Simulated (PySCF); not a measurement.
Gas-phase reaction: Si₂H₆ + C₄H₁₀ (isobutane) → 2 (CH₃)₂SiH₂

Computed with PySCF and rigid-rotor harmonic-oscillator thermochemistry at 1 bar. † marks an energy on the PBE0/def2-TZVP geometry and frequencies. MP2 freezes the core. All species are closed-shell singlets. MP2 isn't extrapolated to the basis-set limit; its ΔH°(298 K) is -86.1 kJ in def2-SVP and -121.6 kJ in def2-TZVPP. The harmonic model lacks anharmonicity and excited electronic states, which grow with temperature; levels with a mode under 35 cm⁻¹ are left out. Internal rotation in Si₂H₆, C₄H₁₀ (isobutane), (CH₃)₂SiH₂ is treated as a harmonic vibration of one conformer, which makes the entropy rough.

```json
[
 {"level": "BLYP/def2-TZVP†", "ΔE electronic, kJ": "-115", "ΔH°(298 K), kJ": "-114", "ΔS°(298 K), J/K": "27", "ΔG°(1800 K), kJ": "-174"},
 {"level": "M06-2X/def2-TZVP†", "ΔE electronic, kJ": "-122", "ΔH°(298 K), kJ": "-121", "ΔS°(298 K), J/K": "27", "ΔG°(1800 K), kJ": "-181"},
 {"level": "MP2/def2-SVP†", "ΔE electronic, kJ": "-87", "ΔH°(298 K), kJ": "-86", "ΔS°(298 K), J/K": "27", "ΔG°(1800 K), kJ": "-146"},
 {"level": "MP2/def2-TZVPP†", "ΔE electronic, kJ": "-123", "ΔH°(298 K), kJ": "-122", "ΔS°(298 K), J/K": "27", "ΔG°(1800 K), kJ": "-181"},
 {"level": "PBE0/def2-SVP†", "ΔE electronic, kJ": "-91", "ΔH°(298 K), kJ": "-90", "ΔS°(298 K), J/K": "27", "ΔG°(1800 K), kJ": "-150"},
 {"level": "LDA/def2-TZVP†", "ΔE electronic, kJ": "-99", "ΔH°(298 K), kJ": "-98", "ΔS°(298 K), J/K": "27", "ΔG°(1800 K), kJ": "-158"},
 {"level": "ωB97M-V/def2-TZVP†", "ΔE electronic, kJ": "-124", "ΔH°(298 K), kJ": "-123", "ΔS°(298 K), J/K": "27", "ΔG°(1800 K), kJ": "-183"}
]
```
ΔH° is lowest at ωB97M-V/def2-TZVP† and highest at MP2/def2-SVP†. No reference value is set beside these.
